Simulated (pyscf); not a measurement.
Thermochemistry of product channels of `[SiH][Cl]` [singlet] + `[OH2]` on the singlet surface, in kcal/mol, from ωB97M-D3(BJ)/def2-TZVP energies (ideal gas, 1 atm, RRHO with modes under 100 cm⁻¹ raised to 100, one conformer, R ln 2 for rigid chiral ones). Single points on ωB97X-D3(BJ)/def2-SVP structures (PySCF, gas phase).

| products | ΔE | ΔH(298 K) | ΔG(298 K) | ΔG(600 K) |
|---|---|---|---|---|
| `[OH][SiH]` [singlet] + `[ClH]` | ? | -3.1 | -2.3 | -1.6 |
| `[O]=[SiH][Cl]` + `[H][H]` | ? | -24.6 | -22.1 | -19.9 |
| `[OH][SiH2][Cl]` | -70.0 | -69.0 | -58.6 | -48.2 |
| `[OH][Si][Cl]` [singlet] + `[H][H]` | -36.4 | -38.6 | -36.4 | ? |

Task: Some entries are withheld; supply them.

Result: 
- `[OH][SiH]` [singlet] + `[ClH]`, ΔE: -1.8
- `[O]=[SiH][Cl]` + `[H][H]`, ΔE: -20.9
- `[OH][Si][Cl]` [singlet] + `[H][H]`, ΔG(600 K): -34.5

These are energies of the channels, which say nothing of barriers.
